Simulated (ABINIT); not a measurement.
## A self-consistent single point of W (Im-3m, 1 atom in the cell) with ABINIT

Method of the run: PBE, norm-conserving pseudopotentials (PseudoDojo nc-sr-05 PBE standard) (plane waves; ABINIT).

Input:

```
# W, PseudoDojo nc-sr-05 PBE standard
pp_dirpath "./"
pseudos "W.upf"
acell 3*1.0
rprim
        -2.9708384405    2.9708384405    2.9708384405
         2.9708384405   -2.9708384405    2.9708384405
         2.9708384405    2.9708384405   -2.9708384405
natom 1
ntypat 1
znucl 74
typat 1
xcart
         0.0000000000    0.0000000000    0.0000000000
      Angstrom
ecut 37
occopt 3
tsmear 0.00367493
nband 12
kptopt 1
ngkpt 9 9 9
nshiftk 1
shiftk 0 0 0
nstep 100
toldfe 1.0e-09
prtwf 0
prtden 0
enunit 2
```

Output, abridged:

```
 Symmetries : space group Im -3 m (#229); Bravais cI (body-center cubic)

 -outvars: echo values of preprocessed input variables --------
            acell      1.0000000000E+00  1.0000000000E+00  1.0000000000E+00 Bohr
             ecut      3.70000000E+01 Hartree
           enunit           2
              ixc     -101130
         kptrlatt        9    0    0      0    9    0      0    0    9
          kptrlen      4.63107881E+01
            natom           1
            nband          12
            ngfft          30      30      30
             nkpt          35
            nstep         100
             nsym          48
           ntypat           1
           occopt           3
            rprim     -2.9708384405E+00  2.9708384405E+00  2.9708384405E+00
                       2.9708384405E+00 -2.9708384405E+00  2.9708384405E+00
                       2.9708384405E+00  2.9708384405E+00 -2.9708384405E+00
          spgroup         229
           toldfe      1.00000000E-09 Hartree
           tsmear      3.67493000E-03 Hartree
            typat      1
            znucl       74.00000

== DATASET  1 ==================================================================

 Real(R)+Recip(G) space primitive vectors, cartesian coordinates (Bohr,Bohr^-1):
 R(1)= -2.9708384  2.9708384  2.9708384  G(1)=  0.0000000  0.1683027  0.1683027
 R(2)=  2.9708384 -2.9708384  2.9708384  G(2)=  0.1683027  0.0000000  0.1683027
 R(3)=  2.9708384  2.9708384 -2.9708384  G(3)=  0.1683027  0.1683027  0.0000000
 Unit cell volume ucvol=  1.0488107E+02 bohr^3
 Angles (23,13,12)=  1.09471221E+02  1.09471221E+02  1.09471221E+02 degrees

 getcut: wavevector=  0.0000  0.0000  0.0000  ngfft=  30  30  30
         ecut(hartree)=     37.000   => boxcut(ratio)=   2.12920

12 -101130 3 -1 1396                          pspcod,pspxc,lmax,lloc,mmax
     nproj     2     2     2     2

   1.63903543E+02                                ecore*ucvol(ha*bohr**3)

_setup2: Arith. and geom. avg. npw (full set) are    1127.919    1127.893

--- !BeginCycle
solver: {iscf: 7, nstep: 100, nline: 4, wfoptalg: 0, }
tolerances: {toldfe: 1.00E-09, }
...

     iter   Etot(hartree)      deltaE(h)  residm     vres2
 ETOT  1  -75.828460384419    -7.583E+01 5.665E-01 2.739E+01
 ETOT  2  -75.852594366002    -2.413E-02 1.784E-02 2.700E+00
 ETOT  3  -75.853107861970    -5.135E-04 4.106E-02 1.037E-03
 ETOT  4  -75.853108521827    -6.599E-07 1.063E-02 1.568E-05
 ETOT  5  -75.853108524856    -3.029E-09 4.743E-03 1.736E-08
 ETOT  6  -75.853108524859    -2.984E-12 5.018E-04 2.457E-10
 ETOT  7  -75.853108524859    -2.416E-13 1.594E-04 7.350E-13

 At SCF step    7, etot is converged :
  for the second time, diff in etot=  2.416E-13 < toldfe=  1.000E-09

 Cartesian components of stress tensor (hartree/bohr^3)
  sigma(1 1)= -4.08352245E-04  sigma(3 2)=  0.00000000E+00
  sigma(2 2)= -4.08352245E-04  sigma(3 1)=  0.00000000E+00
  sigma(3 3)= -4.08352245E-04  sigma(2 1)=  0.00000000E+00

 ----iterations are completed or convergence reached----

 reduced coordinates (array xred) for    1 atoms
       0.000000000000      0.000000000000      0.000000000000
 cartesian forces (eV/Angstrom) at end:
    1     -0.00000000000000    -0.00000000000000    -0.00000000000000
 frms,max,avg= 0.0000000E+00 0.0000000E+00   0.000E+00  0.000E+00  0.000E+00 e/A
 length scales=  1.000000000000  1.000000000000  1.000000000000 bohr
              =  0.529177208590  0.529177208590  0.529177208590 angstroms
 Fermi (or HOMO) energy (hartree) =   0.73648   Average Vxc (hartree)=  -0.52125
 Eigenvalues (hartree) for nkpt=  35  k points:
 kpt#   1, nband= 12, wtk=  0.00137, kpt=  0.0000  0.0000  0.0000 (reduced coord)
  -1.98997   -0.64975   -0.64975   -0.64975    0.37722    0.68887    0.68887    0.68887
   0.82006    0.82006    1.26993    1.26993
      occupation numbers for kpt#   1
   2.00000    2.00000    2.00000    2.00000    2.00000    2.00000    2.00000    2.00000
   0.00000    0.00000    0.00000    0.00000
 prteigrs : prtvol=0 or 1, do not print more k-points.

 Fermi (or HOMO) energy (eV) =  20.04067   Average Vxc (eV)= -14.18397
 Eigenvalues (   eV  ) for nkpt=  35  k points:
 kpt#   1, nband= 12, wtk=  0.00137, kpt=  0.0000  0.0000  0.0000 (reduced coord)
 -54.14980  -17.68070  -17.68070  -17.68070   10.26461   18.74509   18.74509   18.74509
  22.31492   22.31492   34.55645   34.55645
 prteigrs : prtvol=0 or 1, do not print more k-points.

--- !EnergyTerms
comment             : Components of total free energy in Hartree
kinetic             :  2.03571811974430E+01
hartree             :  7.87757940510707E+00
xc                  : -1.65964168468071E+01
Ewald energy        : -6.00242802149600E+01
psp_core            :  1.56275625885801E+00
local_psp           : -4.16353621019137E+01
non_local_psp       :  1.26061605615832E+01
internal            : -7.58523817406895E+01
'-kT*entropy'       : -7.26784169606530E-04
total_energy        : -7.58531085248591E+01
total_energy_eV     : -2.06406805304418E+03
band_energy         : -4.35497734923451E+00
...

-Cartesian components of stress tensor (GPa)         [Pressure=  1.2014E+01 GPa]
- sigma(1 1)= -1.20141358E+01  sigma(3 2)=  0.00000000E+00
- sigma(2 2)= -1.20141358E+01  sigma(3 1)=  0.00000000E+00
- sigma(3 3)= -1.20141358E+01  sigma(2 1)=  0.00000000E+00

 Calculation completed.
```

The run converged in 7 iterations.

The starting cell has typed, rounded lattice constants, without a prior relaxation at this level. Its lattice was rescaled by up to half a per cent. Spin polarisation is off. With a pressure of about 12 GPa the cell is away from its equilibrium volume at this level.
